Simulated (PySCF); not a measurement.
Gas-phase reaction: 2 AlHCl₂ + H₂ → 2 AlH₂Cl + 2 Cl

Computed with PySCF (xtb for GFN2) and rigid-rotor harmonic-oscillator thermochemistry at 1 bar. † marks an energy on the PBE0/def2-TZVP geometry and frequencies; other levels use their own. 6-31G* has spherical d functions here. Open shells (unrestricted): Cl (multiplicity 2, electronic degeneracy 6); the rest are closed-shell singlets. GFN2 has no spin-polarisation term. Spin-orbit splitting is ignored; it lowers the true energy and changes the entropy of Cl. B3LYP is the form with VWN-RPA correlation. AlHCl₂, AlH₂Cl: computed as isolated molecules; such fragments, hydroxides, amides, oligomers or adducts are transient or little studied in the gas. The harmonic model lacks anharmonicity and excited electronic states, which grow with temperature; levels with a mode under 35 cm⁻¹ are left out.

ΔH° and ΔS° at 298 K: B3LYP/6-31G* 673 kJ, 135 J/K; GFN2-xTB 642 kJ, 132 J/K; HF/def2-TZVP† 560 kJ, 135 J/K.

Question: With the heat capacities included, give log10 K (1 bar) at 500, 600, 1200, 1400, 1800 K from B3LYP/6-31G*, GFN2-xTB, HF/def2-TZVP†.

Answer: 
| T (K) | B3LYP/6-31G* | GFN2-xTB | HF/def2-TZVP† |
|---|---|---|---|
| 500 | -63.3 | -60.2 | -51.5 |
| 600 | -51.6 | -49.1 | -41.8 |
| 1200 | -22.4 | -21.2 | -17.5 |
| 1400 | -18.2 | -17.2 | -14.0 |
| 1800 | -12.6 | -11.8 | -9.3 |
